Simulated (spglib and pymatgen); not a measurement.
# Ho3FeB7 structure problem

```
Ho3FeB7
1.0
    1.70138    -7.80165     0.00000
    1.70138     7.80165     0.00000
    0.00000     0.00000     9.25120
Ho Fe B
6 2 14
Cartesian
  1.70138  -6.16471   4.06951
  1.70138   6.16471   5.18169
  1.70138   6.16471   8.69511
  1.70138  -6.16471   0.55609
  1.70138   4.00615   2.31280
  1.70138  -4.00615   6.93840
  1.70138   6.95642   2.31280
  1.70138  -6.95642   6.93840
  1.70138  -3.55022   4.31976
  1.70138   3.55022   4.93144
  1.70138   3.55022   8.94536
  1.70138  -3.55022   0.30584
  1.70138  -2.02749   1.41599
  1.70138   2.02749   7.83521
  1.70138   2.02749   6.04159
  1.70138  -2.02749   3.20961
  1.70138  -0.33516   0.91097
  1.70138   0.33516   8.34023
  1.70138   0.33516   5.53657
  1.70138  -0.33516   3.71463
  1.70138   0.63724   2.31280
  1.70138  -0.63724   6.93840
```

Give the reciprocal lattice vectors (with 2π) and the volume of the Brillouin zone.

rows in 1/Å:
```
 1.8465  -0.4027   0.0000
 1.8465   0.4027   0.0000
 0.0000   0.0000   0.6792
```

Zone volume 1.010 Å⁻³.

How many irreducible k-points remain of a Γ-centred 14×14×6 mesh, with time reversal?

228 of 1176.

Structure: Materials Project mp-1192262, relaxed with DFT. Analysis: spglib and pymatgen, 0.01 Å.
